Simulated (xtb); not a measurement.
C4H9O2 (SMILES CC[OH+]C(C)=O), charge +1, singlet, geometry from GFN2-xTB; GFN2-xTB with ALPB(water) (xtb).

The xtb input:
```
$ xtb mol.xyz --gfn 2 --chrg 1 --uhf 0 --alpb water --json

# file mol.xyz
15

C     -2.31843446     0.28439771     1.24196440
C     -1.45010950    -0.12525503     0.07544291
O     -0.05452132    -0.21006140     0.51966858
C      1.07534686    -0.01470810    -0.63901067
C      2.36925533    -0.15519508     0.00078978
O      0.63097104     0.15746769    -1.68995539
H     -2.23875717    -0.42724773     2.06031546
H     -3.35538710     0.30505176     0.91865559
H     -2.06286145     1.28119227     1.59772560
H     -1.70409230    -1.12088312    -0.29252617
H     -1.51385846     0.58976437    -0.75023359
H      0.07317367     0.40909603     1.26785919
H      2.38272608    -0.99973253     0.68982188
H      3.12762669    -0.29607056    -0.76999241
H      2.62348295     0.74414236     0.56555022
```

**Question.** Write the output that xtb gives for this input, abridged.

**Answer.** 
```
   ID    Z sym.   atoms
    1    6 C      1, 2, 4, 5
    2    8 O      3, 6
    3    1 H      7-15

           -------------------------------------------------
          |                Calculation Setup                |
           -------------------------------------------------

           -------------------------------------------------
          |                 G F N 2 - x T B                 |
           -------------------------------------------------

      * Solvation model:               ALPB
        Solvent                        water
        Parameter file                 internal GFN2-xTB/ALPB
        Dielectric constant                8.0200E+01
        Reference state                gsolv [1 M gas/solution]
        Free energy shift                  1.0808E-03 Eh       6.7819E-01 kcal/mol
        Temperature                        2.9815E+02 K
        Density                            1.0000E+00 kg/L
        Solvent mass                       1.8000E+01 g/mol
        Interaction kernel             P16
        Born radius scaling (c1)           1.4744E+00
        Born radii integrator          GBOBC
        Born offset                        0.0000E+00 a0       0.0000E+00 AA
        H-bond correction              true
        Ion screening                  false
        Surface tension                    1.0000E-05 Eh       1.5569E+01 dyn/cm
        Grid points                               230 per atom

          ...................................................
          :                      SETUP                      :
          :.................................................:
          :  # basis functions                  33          :
          :  # atomic orbitals                  33          :
          :  # shells                           21          :
          :  # electrons                        36          :
          :  max. iterations                   250          :
          :  Hamiltonian                  GFN2-xTB          :
          :  restarted?                      false          :
          :  GBSA solvation                   true          :
          :  PC potential                    false          :
          :  electronic temp.          300.0000000     K    :
          :  accuracy                    1.0000000          :
          :  -> integral cutoff          0.2500000E+02      :
          :  -> integral neglect         0.1000000E-07      :
          :  -> SCF convergence          0.1000000E-05 Eh   :
          :  -> wf. convergence          0.1000000E-03 e    :
          :  Broyden damping             0.4000000          :
          :  net charge                          1          :
          :  unpaired electrons                  0          :
          ...................................................

 iter      E             dE          RMSdq      gap      omega  full diag
   1    -21.1043117 -0.211043E+02  0.447E+00    5.37       0.0  T
   2    -21.1488662 -0.445545E-01  0.240E+00    4.18       1.0  T
   3    -21.1511728 -0.230658E-02  0.132E+00    4.49       1.0  T
   4    -21.1545419 -0.336912E-02  0.157E-01    4.15       1.0  T
   5    -21.1546143 -0.724631E-04  0.846E-02    4.22       1.0  T
   6    -21.1546233 -0.895341E-05  0.195E-02    4.24       1.3  T
   7    -21.1546240 -0.676631E-06  0.950E-03    4.23       2.7  T
   8    -21.1546242 -0.249934E-06  0.287E-03    4.23       9.0  T
   9    -21.1546242 -0.196754E-07  0.825E-04    4.24      31.3  T
  10    -21.1546242 -0.149791E-08  0.153E-04    4.24     168.6  T

   *** convergence criteria satisfied after 10 iterations ***

         :::::::::::::::::::::::::::::::::::::::::::::::::::::
         ::                     SUMMARY                     ::
         :::::::::::::::::::::::::::::::::::::::::::::::::::::
         :: total energy             -20.905626887465 Eh    ::
         :: total w/o Gsasa/hb       -20.898990550633 Eh    ::
         :: gradient norm              0.031858405168 Eh/a0 ::
         :: HOMO-LUMO gap              4.235575469465 eV    ::
         ::.................................................::
         :: SCC energy               -21.154619362856 Eh    ::
         :: -> isotropic ES            0.132033906034 Eh    ::
         :: -> anisotropic ES         -0.008061889748 Eh    ::
         :: -> anisotropic XC          0.009060332328 Eh    ::
         :: -> dispersion             -0.006189988891 Eh    ::
         :: -> Gsolv                  -0.100030673065 Eh    ::
         ::    -> Gelec               -0.093394336233 Eh    ::
         ::    -> Gsasa                0.001391678384 Eh    ::
         ::    -> Ghb                 -0.009108774914 Eh    ::
         ::    -> Gshift               0.001080759698 Eh    ::
         :: repulsion energy           0.248992475391 Eh    ::
         :: add. restraining           0.000000000000 Eh    ::
         :: total charge               1.000000000000 e     ::
         :::::::::::::::::::::::::::::::::::::::::::::::::::::

           -------------------------------------------------
          |                Property Printout                |
           -------------------------------------------------

    * Orbital Energies and Occupations

         #    Occupation            Energy/Eh            Energy/eV
      -------------------------------------------------------------
         1        2.0000           -0.8012144             -21.8022
       ...           ...                  ...                  ...
         6        2.0000           -0.6405732             -17.4309
         7        2.0000           -0.6186858             -16.8353
         8        2.0000           -0.6149096             -16.7325
         9        2.0000           -0.5912716             -16.0893
        10        2.0000           -0.5671483             -15.4329
        11        2.0000           -0.5570129             -15.1571
        12        2.0000           -0.5204327             -14.1617
        13        2.0000           -0.5067461             -13.7893
        14        2.0000           -0.5010080             -13.6331
        15        2.0000           -0.4976962             -13.5430
        16        2.0000           -0.4881011             -13.2819
        17        2.0000           -0.4745776             -12.9139
        18        2.0000           -0.4539676             -12.3531 (HOMO)
        19                         -0.2983130              -8.1175 (LUMO)
        20                         -0.1898598              -5.1663
        21                         -0.0320006              -0.8708
        22                          0.0795317               2.1642
        23                          0.1157569               3.1499
        24                          0.1302720               3.5449
        25                          0.1473075               4.0084
        26                          0.1601711               4.3585
        27                          0.1657765               4.5110
        28                          0.2017214               5.4891
        29                          0.2034375               5.5358
       ...                                ...                  ...
        33                          0.7869297              21.4134
      -------------------------------------------------------------
                  HL-Gap            0.1556545 Eh            4.2356 eV
             Fermi-level           -0.3761403 Eh          -10.2353 eV

     #   Z          covCN         q      C6AA      α(0)
     1   6 C        3.751    -0.153    23.516     6.916
     2   6 C        3.667     0.041    20.131     6.434
     3   8 O        2.404    -0.229    17.762     5.692
     4   6 C        2.594     0.370    20.746     7.448
     5   6 C        3.753    -0.205    24.609     7.074
     6   8 O        0.856    -0.240    18.738     5.804
     7   1 H        0.925     0.085     1.932     2.174
     8   1 H        0.925     0.083     1.950     2.184
     9   1 H        0.925     0.081     1.972     2.196
    10   1 H        0.924     0.108     1.711     2.046
    11   1 H        0.924     0.101     1.776     2.084
    12   1 H        0.803     0.436     0.423     1.022
    13   1 H        0.925     0.179     1.209     1.720
    14   1 H        0.924     0.153     1.371     1.831
    15   1 H        0.924     0.189     1.156     1.681

 Mol. C6AA /au·bohr⁶  :       1452.929490
 Mol. C8AA /au·bohr⁸  :      31315.854565
 Mol. α(0) /au        :         56.304799

Wiberg/Mayer (AO) data.
largest (>0.10) Wiberg bond orders for each atom

 ---------------------------------------------------------------------------
     #   Z sym  total        # sym  WBO       # sym  WBO       # sym  WBO
 ---------------------------------------------------------------------------
     1   6 C    3.979 --     2 C    1.026     7 H    0.979     9 H    0.977
                             8 H    0.970
     2   6 C    3.870 --     1 C    1.026    10 H    0.964    11 H    0.962
                             3 O    0.886
     3   8 O    2.511 --     2 C    0.886    12 H    0.779     4 C    0.643
                             6 O    0.132
     4   6 C    3.866 --     6 O    2.029     5 C    1.101     3 O    0.643
     5   6 C    3.947 --     4 C    1.101    14 H    0.935    13 H    0.917
                            15 H    0.892
     6   8 O    2.325 --     4 C    2.029     3 O    0.132
     7   1 H    0.993 --     1 C    0.979
     8   1 H    0.992 --     1 C    0.970
     9   1 H    0.993 --     1 C    0.977
    10   1 H    0.988 --     2 C    0.964
    11   1 H    0.990 --     2 C    0.962
    12   1 H    0.810 --     3 O    0.779
    13   1 H    0.968 --     5 C    0.917
    14   1 H    0.976 --     5 C    0.935
    15   1 H    0.964 --     5 C    0.892
 ---------------------------------------------------------------------------

Topologies differ in total number of bonds
Writing topology from bond orders to xtbtopo.mol

molecular dipole:
                 x           y           z       tot (Debye)
 q only:        1.004       0.214       1.515
   full:        0.976       0.309       1.598       4.823
molecular quadrupole (traceless):
                xx          xy          yy          xz          yz          zz
 q only:       13.486      -0.731      -7.124      -0.280       1.928      -6.362
  q+dip:       11.647      -0.371      -5.244      -0.076       2.255      -6.403
   full:       12.111      -0.392      -5.200      -0.431       2.597      -6.911

           -------------------------------------------------
          | TOTAL ENERGY              -20.905626887465 Eh   |
          | GRADIENT NORM               0.031858405168 Eh/α |
          | HOMO-LUMO GAP               4.235575469465 eV   |
           -------------------------------------------------

normal termination of xtb
```
